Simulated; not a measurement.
Parameter sweep on Cs2O (Pn-3m, 6 atoms in the cell)

```yaml
crystal:
  lattice:
    - [6.74302, 0.00000, 0.00000]
    - [0.00000, 6.74302, 0.00000]
    - [0.00000, 0.00000, 6.74302]
  atoms:
    - { symbol: Cs, position: [0.75000, 0.75000, 0.75000] }
    - { symbol: Cs, position: [0.75000, 0.25000, 0.25000] }
    - { symbol: Cs, position: [0.25000, 0.75000, 0.25000] }
    - { symbol: Cs, position: [0.25000, 0.25000, 0.75000] }
    - { symbol: O, position: [0.00000, 0.00000, 0.00000] }
    - { symbol: O, position: [0.50000, 0.50000, 0.50000] }
```

Base run A: PBE, harder PAW files (source: dft), self-consistent single point.

Its settings: basis.ecutwfc = 930 eV; kpoints.mp_grid.grid = 3 3 3; hamiltonian.xc = pbe; hamiltonian.pseudopotentials = {kind: paw, source: dft}; scf.occupations.method = gaussian; scf.occupations.width = 0.05 eV.

The starting cell was generated: these elements placed on a structure prototype, without a prior relaxation; it need not be a known phase or ordering of this composition. Its lattice was rescaled by a random factor within 2.5 % of one. The program's pressure includes its estimate of the finite-basis (Pulay) stress. The run gives no clean gap (levels at the Fermi energy touch, overlap or are partly filled at this smearing), which alone does not show that the compound is a metal.

ΔF is the free energy per atom less that of run A. 

```json
[
 {"run": "A", "scf.occupations.width": "0.05 eV", "ΔF (meV/atom)": "0.00", "pressure (GPa)": "-1.05", "TS (meV/atom)": "0.5"},
 {"run": "B", "scf.occupations.width": "0.002 eV", "ΔF (meV/atom)": "0.46", "pressure (GPa)": "-1.05", "TS (meV/atom)": "0.0"},
 {"run": "C", "scf.occupations.width": "0.01 eV", "ΔF (meV/atom)": "0.38", "pressure (GPa)": "-1.05", "TS (meV/atom)": "0.1"},
 {"run": "D", "scf.occupations.width": "0.025 eV", "ΔF (meV/atom)": "0.24", "pressure (GPa)": "-1.05", "TS (meV/atom)": "0.2"},
 {"run": "E", "scf.occupations.width": "0.1 eV", "ΔF (meV/atom)": "-0.63", "pressure (GPa)": "-1.05", "TS (meV/atom)": "1.6"},
 {"run": "F", "scf.occupations.width": "0.15 eV", "ΔF (meV/atom)": "-1.51", "pressure (GPa)": "-1.05", "TS (meV/atom)": "2.9"},
 {"run": "G", "scf.occupations.width": "0.2 eV", "ΔF (meV/atom)": "-2.6", "pressure (GPa)": "-1.04", "TS (meV/atom)": "5.4"},
 {"run": "H", "scf.occupations.width": "0.3 eV", "ΔF (meV/atom)": "-6.7", "pressure (GPa)": "-1.01", "TS (meV/atom)": "16.0"},
 {"run": "I", "scf.occupations.width": "0.5 eV", "ΔF (meV/atom)": "-22.9", "pressure (GPa)": "-0.93", "TS (meV/atom)": "55.1"},
 {"run": "J", "scf.occupations.width": "0.8 eV", "ΔF (meV/atom)": "-69.0", "pressure (GPa)": "-0.75", "TS (meV/atom)": "157.8"}
]
```

Run J against A: The free energy drops by 69.0 meV/atom and the pressure goes from -1.05 to -0.75 GPa.

Run H against A: The free energy goes down by 6.7 meV/atom and the pressure hardly changes (-1.05 to -1.01 GPa).

Keys are those of the program.
